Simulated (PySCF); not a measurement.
Gas-phase reaction: GaCl + 3 HCl = GaH3 + 4 Cl

Method: PySCF energies (xtb for GFN2) plus ideal-gas RRHO corrections (1 bar). † marks an energy on the PBE0/def2-TZVP geometry and frequencies; other levels use their own. MP2 freezes the core. 6-31G* has spherical d functions here. Open shells (unrestricted): Cl (multiplicity 2, electronic degeneracy 6); the rest are closed-shell singlets. GFN2 has no spin-polarisation term. Spin-orbit splitting is ignored; it lowers the true energy and changes the entropy of Cl. Ga: all electrons, no relativistic terms. GaH3: computed as isolated molecules; such fragments, hydroxides, amides, oligomers or adducts are transient or little studied in the gas. MP2 isn't extrapolated to the basis-set limit; its ΔH°(298 K) is 892.0 kJ in def2-SVP and 983.6 kJ in def2-TZVPP. The harmonic model lacks anharmonicity and excited electronic states, which grow with temperature; levels with a mode under 35 cm⁻¹ are left out.

| level | ΔE electronic, kJ | ΔH°(298 K), kJ | ΔS°(298 K), J/K | ΔG°(1000 K), kJ |
|---|---|---|---|---|
| GFN2-xTB | 999 | 993 | 93 | 893 |
| HF/6-31G* | 608 | 599 | 90 | 504 |
| MP2/def2-SVP† | 899 | 892 | 91 | 796 |
| PBE0/def2-TZVP | 973 | 966 | 91 | 870 |
| r2SCAN/def2-TZVP† | 971 | 964 | 91 | 868 |
| ωB97M-V/def2-TZVP† | 986 | 979 | 91 | 883 |
ΔH° is lowest at HF/6-31G* and highest at GFN2-xTB. No reference value is set beside these.
